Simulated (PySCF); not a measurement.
Gas-phase reaction: TiCl4.NH3 + OH ⇌ TiCl4 + NO + 2 H2

Computed with PySCF and rigid-rotor harmonic-oscillator thermochemistry at 1 bar. † marks an energy on the PBE0/def2-TZVP geometry and frequencies; other levels use their own. 6-31G* has spherical d functions here. Open shells (unrestricted): OH (multiplicity 2, electronic degeneracy 4), NO (multiplicity 2, electronic degeneracy 4); the rest are closed-shell singlets. Spin-orbit splitting is ignored; it lowers the true energy and changes the entropy of OH, NO. B3LYP is the form with VWN-RPA correlation. Adducts (TiCl4.NH3) have no counterpoise correction, and HF, PBE, BLYP, B3LYP and PBE0 lack dispersion. TiCl4.NH3: computed as isolated molecules; such fragments, hydroxides, amides, oligomers or adducts are transient or little studied in the gas. The harmonic model lacks anharmonicity and excited electronic states, which grow with temperature; levels with a mode under 35 cm⁻¹ are left out. Soft modes under 120 cm⁻¹ make the harmonic entropy rough for TiCl4.NH3, TiCl4.

ΔH° and ΔS° at 298 K: B3LYP/def2-TZVP† 129 kJ, 229 J/K; HF/6-31G* 210 kJ, 234 J/K; M06-2X/def2-TZVP† 167 kJ, 229 J/K; PBE0/def2-QZVP† 175 kJ, 229 J/K; PBE0/def2-SVP† 175 kJ, 229 J/K; r2SCAN/def2-TZVP† 158 kJ, 229 J/K.

Question: With the heat capacities included, give log10 K (1 bar) at 800, 1000, 1200, 2000, 2500 K from B3LYP/def2-TZVP†, HF/6-31G*, M06-2X/def2-TZVP†, PBE0/def2-QZVP†, PBE0/def2-SVP†, r2SCAN/def2-TZVP†.

Answer: 
```tsv
T (K)	B3LYP/def2-TZVP†	HF/6-31G*	M06-2X/def2-TZVP†	PBE0/def2-QZVP†	PBE0/def2-SVP†	r2SCAN/def2-TZVP†
800	3.8	-1.2	1.2	0.8	0.8	1.8
1000	5.5	1.6	3.5	3.1	3.1	3.9
1200	6.6	3.4	4.9	4.6	4.6	5.3
2000	8.8	7.1	7.8	7.6	7.6	8.0
2500	9.3	8.1	8.5	8.4	8.4	8.7
```
